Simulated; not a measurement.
System: sum formula GeHBrF, charge -1, multiplicity 1. It need not be the lowest isomer of its formula. Whether it binds its extra electron was not tested at this geometry. 
Geometry from a B3LYP-D3(BJ)/def2-TZVP optimisation:
```xyz
4

Ge    -1.0762    -0.3339     0.2825
F     -1.6531     1.3640    -0.1172
Br     1.4472    -0.0199    -0.1931
H     -1.3332    -0.8978    -1.2273
```
Charge -1, spin multiplicity 1.

Basis-set convergence of Hartree-Fock and CCSD correlation energies (hartree) with the program. Correlated levels leave the core frozen unless marked. No spin-orbit coupling. The frozen core is the preceding noble-gas configuration, with the filled d and f shells of earlier blocks. Non-relativistic. This anion needs diffuse functions, which these sets lack.

```json
[
 {"basis": "cc-pVDZ", "functions": "73", "E(HF)": "-4747.85733", "E(corr, CCSD)": "-0.41847"},
 {"basis": "cc-pVTZ", "functions": "130", "E(HF)": "-4748.04758", "E(corr, CCSD)": "-0.55817"},
 {"basis": "cc-pVQZ", "functions": "221", "E(HF)": "[?]", "E(corr, CCSD)": "[?]"}
]
```

Q: Fill in the missing entries.

A: 
- cc-pVQZ, E(HF): -4748.06557
- cc-pVQZ, E(corr, CCSD): -0.60781
